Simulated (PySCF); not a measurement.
Gas-phase reaction: 2 Al(CH₃)F₂ + CHF = AlCH₃ + 2 CH₂F + AlF₃

Method: PySCF energies plus ideal-gas RRHO corrections (1 bar). † marks an energy on the PBE0/def2-TZVP geometry and frequencies; other levels use their own. CCSD(T) freezes the core. Open shells (unrestricted): CH₂F (multiplicity 2); the rest are closed-shell singlets. Al(CH₃)F₂, CHF, AlCH₃, CH₂F: computed as isolated molecules; such fragments, hydroxides, amides, oligomers or adducts are transient or little studied in the gas. CCSD(T) isn't extrapolated to the basis-set limit.

```csv
level,"ΔH°(298 K), kJ"
CCSD(T)/def2-SVP†,422
PBE0/def2-SVP†,(withheld)
PBE0/def2-TZVP,(withheld)
r2SCAN/def2-TZVP†,414
LDA/def2-TZVP†,(withheld)
ωB97X-V/def2-TZVP†,448
```

**Question.** What belongs in the gaps?

**Answer.** 
- PBE0/def2-SVP†, ΔH°(298 K), kJ: 404
- PBE0/def2-TZVP, ΔH°(298 K), kJ: 407
- LDA/def2-TZVP†, ΔH°(298 K), kJ: 444
